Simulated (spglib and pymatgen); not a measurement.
Total pair distribution g(r) of the ideal crystal, all pairs weighted alike, broadened by a Gaussian of σ = 0.08 Å:

```
r (Å) | g(r)
      2.3 |  0.00
      2.4 |  0.01
      2.5 | ## 0.30
      2.6 | ############# 1.70
      2.7 | ################### 2.47
      2.8 | ######### 1.15
      2.9 | ## 0.20
      3.0 | ### 0.42
      3.1 | ################## 2.26
      3.2 | ############################## 3.87
      3.3 | ########################### 3.54
      3.4 | #################### 2.61
      3.5 | ###### 0.78
      3.6 | # 0.12
      3.7 | #### 0.49
      3.8 | ########## 1.25
      3.9 | ########## 1.23
      4.0 | ### 0.40
      4.1 |  0.05
      4.2 | # 0.15
      4.3 | ### 0.37
      4.4 | #### 0.49
      4.5 | ########### 1.48
      4.6 | ################ 2.01
      4.7 | ###### 0.81
      4.8 | # 0.09
      4.9 | # 0.09
      5.0 | ### 0.41
      5.1 | ##### 0.63
      5.2 | ######## 1.00
      5.3 | ########## 1.28
      5.4 | ####### 0.91
      5.5 | ########## 1.30
      5.6 | ################ 2.06
      5.7 | ############# 1.64
      5.8 | ########### 1.36
      5.9 | ############## 1.83
      6.0 | ######## 1.05
```

Task: Which structure gives this pair distribution?
A. GaSb, F-43m (No. 216), a = b = c = 6.1372 Å, α = β = γ = 90.00°
B. EuGa, P-1 (No. 2), a = 5.7914 Å, b = 6.2360 Å, c = 6.4786 Å, α = 67.33°, β = 79.01°, γ = 83.70°
C. Eu3Ga5, Cmcm (No. 63), a = 4.5431 Å, b = 10.8777 Å, c = 15.1614 Å, α = β = γ = 90.00°
D. EuGa2, P6/mmm (No. 191), a = b = 4.2697 Å, c = 4.5533 Å, α = β = 90.00°, γ = 120.00°

Result: C, Eu3Ga5, Cmcm (No. 63), a = 4.5431 Å, b = 10.8777 Å, c = 15.1614 Å, α = β = γ = 90.00°

Other candidates: GaSb, DFT-relaxed, Materials Project mp-1156; EuGa, DFT-relaxed, Materials Project mp-1079244; EuGa2, DFT-relaxed, Materials Project mp-21168.

Coordinates from mp-1184542 of the Materials Project (computed, not measured). Analysis: spglib and pymatgen, 0.01 Å.
